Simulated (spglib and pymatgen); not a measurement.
```
CELL_PARAMETERS angstrom
      6.13085     0.00000     0.00000
      0.00000     5.71594     0.00000
     -1.75121     0.00000     8.07484
ATOMIC_POSITIONS crystal
  Eu 0.34260 0.80040 0.31220
  Eu 0.65740 0.30040 0.68780
  Hf 0.18920 0.79000 0.77530
  Hf 0.81080 0.29000 0.22470
  F  0.55030 0.62100 0.53020
  F  0.44970 0.12100 0.46980
  F  0.06040 0.06680 0.22950
  F  0.93960 0.56680 0.77050
  F  0.03990 0.54190 0.23810
  F  0.96010 0.04190 0.76190
  F  0.55370 0.50580 0.21550
  F  0.44630 0.00580 0.78450
  F  0.24290 0.80200 0.02040
  F  0.75710 0.30200 0.97960
  F  0.13680 0.78940 0.52900
  F  0.86320 0.28940 0.47100
  F  0.61720 0.00630 0.21150
  F  0.38280 0.50630 0.78850
```

Task: Convert this structure to an XYZ file.

Result: 
```xyz
18
Lattice="6.1308 0.0000 0.0000 0.0000 5.7159 0.0000 -1.7512 0.0000 8.0748" Properties=species:S:1:pos:R:3 pbc="T T T"
Eu     1.5537     4.5750     2.5210
Eu     2.8259     1.7171     5.5539
Hf    -0.1978     4.5156     6.2604
Hf     4.5774     1.6576     1.8144
F      2.4453     3.5496     4.2813
F      1.9343     0.6916     3.7936
F     -0.0316     0.3818     1.8532
F      4.4112     3.2398     6.2217
F     -0.1723     3.0975     1.9226
F      4.5520     0.2395     6.1522
F      3.0173     2.8911     1.7401
F      1.3624     0.0332     6.3347
F      1.4535     4.5842     0.1647
F      2.9262     1.7262     7.9101
F     -0.0877     4.5122     4.2716
F      4.4673     1.6542     3.8032
F      3.4136     0.0360     1.7078
F      0.9661     2.8940     6.3670
```

Coordinates from mp-1212722 of the Materials Project (computed, not measured). By spglib and pymatgen, symprec 0.01 Å.
